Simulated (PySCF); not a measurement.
Gas-phase reaction: InHCl2 + HCl = InH2Cl + Cl2

Method: PySCF energies (xtb for GFN2) plus ideal-gas RRHO corrections (1 bar). † marks an energy on the PBE0/def2-TZVP geometry and frequencies; other levels use their own. MP2 freezes the core. All species are closed-shell singlets. In: scalar-relativistic def2 core potential, no spin-orbit coupling. InHCl2, InH2Cl: computed as isolated molecules; such fragments, hydroxides, amides, oligomers or adducts are transient or little studied in the gas. MP2 isn't extrapolated to the basis-set limit.

| level | ΔH°(298 K), kJ |
|---|---|
| GFN2-xTB | 217 |
| HF/def2-TZVP† | (withheld) |
| MP2/def2-SVP† | 322 |
| MP2/def2-TZVPP† | (withheld) |
| PBE/def2-SVP | (withheld) |
| PBE/def2-TZVP† | 262 |
| PBE0/def2-QZVP† | 277 |
| LDA/def2-TZVP† | (withheld) |
| ωB97M-V/def2-TZVP† | 277 |
| ωB97X-V/def2-TZVP† | 280 |

Question: Some entries are withheld; supply them.

Answer: 
- HF/def2-TZVP†, ΔH°(298 K), kJ: 304
- MP2/def2-TZVPP†, ΔH°(298 K), kJ: 303
- PBE/def2-SVP, ΔH°(298 K), kJ: 277
- LDA/def2-TZVP†, ΔH°(298 K), kJ: 262
